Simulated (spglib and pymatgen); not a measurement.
EuPSe3 in P2₁/c

Space group P2₁/c (No. 14); a = 6.992 Å, b = 7.803 Å, c = 11.823 Å, α = γ = 90.00°, β = 124.57°

| atom | site | symmetry | x | y | z |
|---|---|---|---|---|---|
| Eu | 4e | 1 | 0.2864 | 0.3873 | 0.2483 |
| P | 4e | 1 | 0.6258 | 0.3950 | 0.0639 |
| Se | 4e | 1 | 0.1245 | 0.0059 | 0.2342 |
| Se | 4e | 1 | 0.2227 | 0.6968 | 0.0448 |
| Se | 4e | 1 | 0.3993 | 0.1954 | 0.0571 |

Task: Generate every atomic position in the conventional cell.

Result: 20 atoms, in fractional coordinates:

```
atom       x       y       z
----  ------  ------  ------
Eu    0.2864  0.1127  0.7483
Eu    0.2864  0.3873  0.2483
Eu    0.7136  0.6127  0.7517
Eu    0.7136  0.8873  0.2517
P     0.3742  0.6050  0.9361
P     0.3742  0.8950  0.4361
P     0.6258  0.1050  0.5639
P     0.6258  0.3950  0.0639
Se    0.1245  0.0059  0.2342
Se    0.1245  0.4941  0.7342
Se    0.8755  0.5059  0.2658
Se    0.8755  0.9941  0.7658
Se    0.2227  0.6968  0.0448
Se    0.2227  0.8032  0.5448
Se    0.7773  0.1968  0.4552
Se    0.7773  0.3032  0.9552
Se    0.3993  0.1954  0.0571
Se    0.3993  0.3046  0.5571
Se    0.6007  0.6954  0.4429
Se    0.6007  0.8046  0.9429
```

Coordinates from mp-20742 of the Materials Project (computed, not measured). (spglib and pymatgen; tolerance 0.01 Å.)
